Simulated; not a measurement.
# By hand: energy change on adding O to slab B from O2 (gas)

Consider the energy change on adding O to slab B from O2 (gas). Reaction: cell B + 1/2 O2 (gas) → cell A. A negative value means that the right-hand side lies lower.

A: a slab of YC (rock salt, Fm-3m) cut along (100), 9 atoms, oblique cell of 3.60 × 5.08 Å (12.9 Å²), symmetry Pm within 0.02 Å, 8.6 Å thick under 17 Å of vacuum, in-plane vectors held at the crystal's; planes from bottom to top: YC × 4 | O, its two faces unlike (dipole correction applied); added, foreign or displaced atoms, above the top plane: O bound to 1 C at 1.34 Å; the host is a structure built by hand that this text hasn't matched to a measured one; against B it holds O more, on a cell with two atoms a plane. Spin state of A with PBE: no moments.

B: a slab of YC (rock salt, Fm-3m) cut along (100), 8 atoms, oblique cell of 3.60 × 5.08 Å (12.9 Å²), symmetry P4/nmm within 0.02 Å, 7.6 Å thick under 16 Å of vacuum, in-plane vectors held at the crystal's; planes from bottom to top: YC × 4; all atoms within 0.5 Å of the crystal's sites, in a cell too small to show a reconstruction; the host is a structure built by hand that this text hasn't matched to a measured one; spin state with PBE: run without spin.

Setting: static, neutral cells (PAW) whose structures rest at the PBE level. The program runs with its default PAW set. Other levels take these structures. The lattices are those relaxed with PBE, so at other levels the solids can be strained, which adds to the spread. A dispersion term (D3(BJ), or D4 for r2SCAN) was computed beside these levels and is taken off wherever the name lacks it.

Total energies of the cells in eV, at zero smearing width. They compare only within one column; the weights balance every element.

```
cell                    atoms  weight           PBE    PBE+D3(BJ)
----------------------  -----  ------  ------------  ------------
A: YC(100) slab with O      9      +1  -16965.42072  -16967.32793
B: YC(100) slab             8      −1  -16396.56767  -16398.34838
O2 (gas)                    2    −1/2   -1129.93688   -1129.94420
```

PBE: (-16965.42072) − (-16396.56767) − 1/2 × (-1129.93688) = -3.885 eV.

PBE+D3(BJ): (-16967.32793) − (-16398.34838) − 1/2 × (-1129.94420) = -4.007 eV.

What follows from the PBE value: Per mole of the reaction as written, -3.885 eV × 96.485 = -374.8 kJ.
